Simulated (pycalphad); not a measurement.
Freezing of Sn-Zn alloys with rising Zn

CALPHAD calculation (pycalphad, COST 507 light-alloy database (1999)), 1 atm. These are 1990s assessments: newer ones move some temperatures and phases. Amounts are mole fractions of atoms.

Scheil-Gulliver runs (no diffusion in the solid, steps of 2 K) beside full equilibrium.

```tsv
alloy	liquidus (°C)	Scheil, half solid (°C)	Scheil, 80 % solid (°C)	Scheil, invariant end (°C)	liquid left at that end	equilibrium solidus (°C)
Sn-19.2Zn (at.%)	…	at the invariant end	at the invariant end	199	…	199
Sn-28.8Zn (at.%)	271	at the invariant end	at the invariant end	199	0.82	199
Sn-38.4Zn (at.%)	304	at the invariant end	at the invariant end	199	0.71	199
```

Q: Some entries are withheld; supply them.

A: 
- Sn-19.2Zn (at.%), liquidus (°C): 230
- Sn-19.2Zn (at.%), liquid left at that end: 0.93
